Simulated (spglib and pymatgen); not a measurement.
Simulated powder pattern, Fe Kα, λ = 1.93735 Å (kinematic, ideal powder, no thermal factors, no anomalous dispersion; the 14 strongest lines at most, above 1 %, up to 2θ = 90°):

```tsv
2θ (°)	I/Imax (%)
20.21	30
29.71	45
30.09	30
35.47	100
41.52	22
41.88	31
42.16	38
42.37	22
57.41	12
58.05	19
59.73	18
67.56	12
69.50	17
70.30	12
```

Task: To which candidate does the pattern belong?
A. LaMoN3, P2₁/m (No. 11), a = 5.8356 Å, b = 3.8904 Å, c = 7.9878 Å, α = γ = 90.00°, β = 108.91°
B. LaWN3, Amm2 (No. 38), a = 3.9580 Å, b = 7.8400 Å, c = 8.5073 Å, α = β = γ = 90.00°
C. LaWN3, R3m, hexagonal axes (No. 160), a = b = 5.7025 Å, c = 7.0626 Å, α = β = 90.00°, γ = 120.00°
D. La2MoO6, I4₁/acd, origin choice 1 (No. 142), a = b = 5.8339 Å, c = 32.3934 Å, α = β = γ = 90.00°

Result: A, LaMoN3, P2₁/m (No. 11), a = 5.8356 Å, b = 3.8904 Å, c = 7.9878 Å, α = γ = 90.00°, β = 108.91°

Other candidates: LaWN3, DFT-relaxed, Materials Project mp-989626; La2MoO6, DFT-relaxed, Materials Project mp-19300; LaWN3, DFT-relaxed, Materials Project mp-989601.

Structure: Materials Project mp-989534, relaxed with DFT. Analysis: spglib and pymatgen, 0.01 Å.
